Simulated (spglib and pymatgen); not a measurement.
**Tb₃(CoGe₂)₂ in C2/m**

Space group C2/m (No. 12); a = 10.752 Å, b = 4.164 Å, c = 8.064 Å, α = 90.00°, β = 107.60°, γ = 90.00°

```tsv
atom	site	symmetry	x	y	z
Tb	2a	2/m	0.0000	0.0000	0.0000
Tb	4i	m	0.3771	0.0000	0.3076
Co	4i	m	0.3074	0.0000	0.6275
Ge	4i	m	0.0993	0.0000	0.3993
Ge	4i	m	0.2091	0.5000	0.0812
```

How many optical modes are there at Γ, of which symmetry, and which show in IR and Raman spectra?

Point group 2/m, 9 atoms in the primitive cell, 27 modes. Γ = 8Ag + 4Bg + 5Au + 10Bu. Acoustic: Au + 2Bu. IR active: 4Au + 8Bu. Raman active: 8Ag + 4Bg. Silent: none. (Labels as in phonopy's character tables, standard setting.)

Coordinates from mp-22643 of the Materials Project (computed, not measured). By spglib and pymatgen, symprec 0.01 Å.
